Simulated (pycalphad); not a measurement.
## Effect of Mn content in Fe-Mn

CALPHAD calculation (pycalphad, COST 507 light-alloy database (1999)), 1 atm. The database dates from 1999; later assessments differ in places, in temperatures and in the compounds included. Amounts are mole fractions of atoms. Diffusion is slow at the low end, where real alloys seldom reach equilibrium.

```csv
alloy,liquidus (K),first solid,solidus (K),phases at 625 K
Fe-2.03Mn (at.%),___,BCC_A2,___,___
Fe-6.07Mn (at.%),1781,BCC_A2,1771,"BCC_A2 0.92, FCC_A1 0.08"
Fe-8.1Mn (at.%),1771,BCC_A2,1759,"BCC_A2 0.86, FCC_A1 0.14"
Fe-16.2Mn (at.%),1733,FCC_A1,1716,"BCC_A2 0.59, FCC_A1 0.41"
```

Complete the blanks.


- Fe-2.03Mn (at.%), liquidus (K): 1801
- Fe-2.03Mn (at.%), solidus (K): 1797
- Fe-2.03Mn (at.%), phases at 625 K: BCC_A2 1.00

FCC_A1 is fcc; BCC_A2 is bcc.
